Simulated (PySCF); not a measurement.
C$_{3}$H$_{8}$O, charge +1, doublet, at a GFN2-xTB geometry (a state made from the parent by changing its charge; the spin is typed, not shown lowest); PySCF with MP2/def2-SVP.

The PySCF input:
```python
from pyscf import gto, scf, mp

mol = gto.M(
    atom='''
C    -1.11686068    0.91448982   -0.18267305
C    -0.00600462   -0.10553909   -0.23022074
C     1.42178445    0.38014405    0.02525684
O    -0.23004934   -1.29325109    0.38519967
H    -0.85733112    1.80854267   -0.74313154
H    -1.30269267    1.20090080    0.85824662
H    -2.06150487    0.52287621   -0.56590955
H     0.10248991   -0.34324818   -1.33571515
H     1.48797609    0.65481127    1.08373012
H     2.15372029   -0.41439145   -0.12331973
H     1.67146351    1.23495232   -0.59517657
H    -1.14724139   -1.45300350    0.66550005
''',
    basis='def2-svp',
    charge=1,
    spin=1,
    verbose=4,
)

mf = scf.UHF(mol)
mf.kernel()

pt = mp.MP2(mf, frozen=4)
pt.kernel()
print('E(MP2) = %.10f' % pt.e_tot)
```

### Question
Write the output that PySCF gives for this input, abridged.

### Answer

```
PySCF version 2.14.0

[INPUT] verbose = 4
[INPUT] num. atoms = 12
[INPUT] num. electrons = 33
[INPUT] charge = 1
[INPUT] spin (= nelec alpha-beta = 2S) = 1
[INPUT] symmetry False subgroup None
[INPUT] Mole.unit = angstrom
[INPUT] Symbol           X                Y                Z      unit          X                Y                Z       unit  Magmom
[INPUT]  1 C     -1.116860680000   0.914489820000  -0.182673050000 AA   -2.110560804495   1.728135303503  -0.345202034839 Bohr   0.0
[INPUT]  2 C     -0.006004620000  -0.105539090000  -0.230220740000 AA   -0.011347087282  -0.199439975536  -0.435054146795 Bohr   0.0
[INPUT]  3 C      1.421784450000   0.380144050000   0.025256840000 AA    2.686783218665   0.718368142383   0.047728510372 Bohr   0.0
[INPUT]  4 O     -0.230049340000  -1.293251090000   0.385199670000 AA   -0.434730247737  -2.443890370395   0.727921879573 Bohr   0.0
[INPUT]  5 H     -0.857331120000   1.808542670000  -0.743131540000 AA   -1.620121014867   3.417650330890  -1.404315085126 Bohr   0.0
[INPUT]  6 H     -1.302692670000   1.200900800000   0.858246620000 AA   -2.461732370778   2.269373614771   1.621851059134 Bohr   0.0
[INPUT]  7 H     -2.061504870000   0.522876210000  -0.565909550000 AA   -3.895679608757   0.988092833951  -1.069414060776 Bohr   0.0
[INPUT]  8 H      0.102489910000  -0.343248180000  -1.335715150000 AA    0.193677860431  -0.648645052955  -2.524135813932 Bohr   0.0
[INPUT]  9 H      1.487976090000   0.654811270000   1.083730120000 AA    2.811867290001   1.237413963579   2.047953119742 Bohr   0.0
[INPUT] 10 H      2.153720290000  -0.414391450000  -0.123319730000 AA    4.069941497019  -0.783086348861  -0.233040515455 Bohr   0.0
[INPUT] 11 H      1.671463510000   1.234952320000  -0.595176570000 AA    3.158608261104   2.333721661696  -1.124720713058 Bohr   0.0
[INPUT] 12 H     -1.147241390000  -1.453003500000   0.665500050000 AA   -2.167972025865  -2.745778673034   1.257612830384 Bohr   0.0

nuclear repulsion = 135.322875692365
number of shells = 48
number of NR pGTOs = 152
number of NR cGTOs = 96
basis = def2-svp
ecp = {}

******** <class 'pyscf.scf.uhf.UHF'> ********
method = UHF
initial guess = minao
damping factor = 0
level_shift factor = 0
DIIS = <class 'pyscf.scf.diis.CDIIS'>
diis_start_cycle = 1
diis_space = 8
diis_damp = 0
SCF conv_tol = 1e-09
SCF conv_tol_grad = None
SCF max_cycles = 50
direct_scf = True
direct_scf_tol = 1e-13
number electrons alpha = 17  beta = 16
Set gradient conv threshold to 3.16228e-05
init E= -193.503882337519

cycle= 1 E= -192.489412952032  delta_E= 1.01  |g|= 0.448  |ddm|= 2.16
cycle= 2 E= -192.584855182023  delta_E= -0.0954  |g|= 0.259  |ddm|= 0.61
cycle= 3 E= -192.613134307284  delta_E= -0.0283  |g|= 0.0593  |ddm|= 0.235
cycle= 4 E= -192.617516324859  delta_E= -0.00438  |g|= 0.0372  |ddm|= 0.106
cycle= 5 E= -192.619242813809  delta_E= -0.00173  |g|= 0.0249  |ddm|= 0.0501
cycle= 6 E= -192.621453036268  delta_E= -0.00221  |g|= 0.0228  |ddm|= 0.0677
cycle= 7 E= -192.623661197566  delta_E= -0.00221  |g|= 0.0203  |ddm|= 0.0733
cycle= 8 E= -192.62735546016  delta_E= -0.00369  |g|= 0.0131  |ddm|= 0.15
cycle= 9 E= -192.629014117143  delta_E= -0.00166  |g|= 0.00495  |ddm|= 0.137
cycle= 10 E= -192.628891888346  delta_E= 0.000122  |g|= 0.00851  |ddm|= 0.0296
cycle= 11 E= -192.629075419408  delta_E= -0.000184  |g|= 0.00346  |ddm|= 0.0578
cycle= 12 E= -192.629080452209  delta_E= -5.03e-06  |g|= 0.00218  |ddm|= 0.0195
cycle= 13 E= -192.629090690119  delta_E= -1.02e-05  |g|= 0.000357  |ddm|= 0.0116
cycle= 14 E= -192.629091053061  delta_E= -3.63e-07  |g|= 0.000252  |ddm|= 0.00179
cycle= 15 E= -192.629091213658  delta_E= -1.61e-07  |g|= 0.00019  |ddm|= 0.000573
cycle= 16 E= -192.629091348615  delta_E= -1.35e-07  |g|= 0.000102  |ddm|= 0.000672
cycle= 17 E= -192.629091425088  delta_E= -7.65e-08  |g|= 5.03e-05  |ddm|= 0.000666
cycle= 18 E= -192.629091442852  delta_E= -1.78e-08  |g|= 2.53e-05  |ddm|= 0.000343
cycle= 19 E= -192.629091446082  delta_E= -3.23e-09  |g|= 1.27e-05  |ddm|= 0.000144
cycle= 20 E= -192.629091446725  delta_E= -6.42e-10  |g|= 5.75e-06  |ddm|= 6.33e-05
Extra cycle  E= -192.629091446777  delta_E= -5.2e-11  |g|= 3.94e-06  |ddm|= 8.29e-06
converged SCF energy = -192.629091446777  <S^2> = 0.76998149  2S+1 = 2.0198827

******** <class 'pyscf.mp.ump2.UMP2'> ********
nocc = (np.int64(13), np.int64(12)), nmo = (92, 92)
frozen orbitals 4
E(UMP2) = -193.221305855711  E_corr = -0.592214408934279
E(SCS-UMP2) = -193.219251892712  E_corr = -0.590160445934817
E_corr(same-spin) = -0.13903482090729
E_corr(oppo-spin) = -0.453179588026989
E(MP2) = -193.2213058557
```
